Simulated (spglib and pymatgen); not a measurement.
Simulated powder pattern, Cu Kα, λ = 1.54184 Å (kinematic, ideal powder, no thermal factors, no anomalous dispersion; the 14 strongest lines at most, above 1 %, up to 2θ = 90°):

| 2θ (°) | I/Imax (%) |
|---|---|
| 30.62 | 37 |
| 35.62 | 31 |
| 41.36 | 32 |
| 42.62 | 100 |
| 46.23 | 25 |
| 47.66 | 11 |
| 59.69 | 13 |
| 60.89 | 10 |
| 63.74 | 17 |
| 63.97 | 5.4 |
| 68.79 | 22 |
| 75.42 | 16 |
| 82.50 | 5.3 |
| 83.14 | 13 |

### Question
Pick the candidate that matches the pattern.
A) LaCu2Ni3, P6/mmm (No. 191), a = b = 5.0414 Å, c = 3.9278 Å, α = β = 90.00°, γ = 120.00°
B) LaCu3Ni2, P6/mmm (No. 191), a = b = 5.0102 Å, c = 4.0475 Å, α = β = 90.00°, γ = 120.00°
C) LaCuNi4, P-6m2 (No. 187), a = b = 4.9924 Å, c = 3.9397 Å, α = β = 90.00°, γ = 120.00°
D) LaNiGe3, I4mm (No. 107), a = b = 4.4021 Å, c = 9.6821 Å, α = β = γ = 90.00°

### Answer
A, LaCu2Ni3, P6/mmm (No. 191), a = b = 5.0414 Å, c = 3.9278 Å, α = β = 90.00°, γ = 120.00°

Other candidates: LaCu3Ni2, DFT-relaxed, Materials Project mp-1222942; LaCuNi4, DFT-relaxed, Materials Project mp-1222960; LaNiGe3, DFT-relaxed, Materials Project mp-1207245.

The structure is the DFT-relaxed one (GGA, GGA+U or r2SCAN) of Materials Project entry mp-1222916. Worked out with spglib and pymatgen to 0.01 Å.
